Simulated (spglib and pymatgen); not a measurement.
Space group P321 (No. 150); a = b = 5.1649 Å, c = 8.4238 Å, α = β = 90.00°, γ = 120.00°

| atom | site | symmetry | x | y | z |
|---|---|---|---|---|---|
| V | 1a | 32. | 0.0000 | 0.0000 | 0.0000 |
| Tl | 1b | 32. | 0.0000 | 0.0000 | 0.5000 |
| S | 2d | 3.. | 0.3333 | 0.6667 | 0.2075 |
| O | 6g | 1 | 0.1396 | 0.3561 | 0.1477 |
| O | 2d | 3.. | 0.3333 | 0.6667 | 0.3811 |

In the conventional cell, repeated periodically, the S atom at (0.3333, 0.6667, 0.2075) of the first cell is removed; no atom relaxes.

Problem. Which space group has the crystal after this change?

Solution. Trigonal, point group 3 (order 3, from 6), Pearson symbol hP11. Geometry alone; nothing is said of energy. Sites in one of the equivalent settings:

Space group P3 (No. 143); a = b = 5.1649 Å, c = 8.4238 Å, α = β = 90.00°, γ = 120.00°

```
atom  site  symmetry       x       y       z
----  ----  --------  ------  ------  ------
V       1a       3..  0.0000  0.0000  0.0000
Tl      1a       3..  0.0000  0.0000  0.5000
S       1c       3..  0.6667  0.3333  0.7925
O       3d         1  0.1396  0.3561  0.1477
O       3d         1  0.3561  0.1396  0.8523
O       1b       3..  0.3333  0.6667  0.3811
O       1c       3..  0.6667  0.3333  0.6189
```

Coordinates from mp-1208013 of the Materials Project (computed, not measured). By spglib and pymatgen, symprec 0.01 Å.
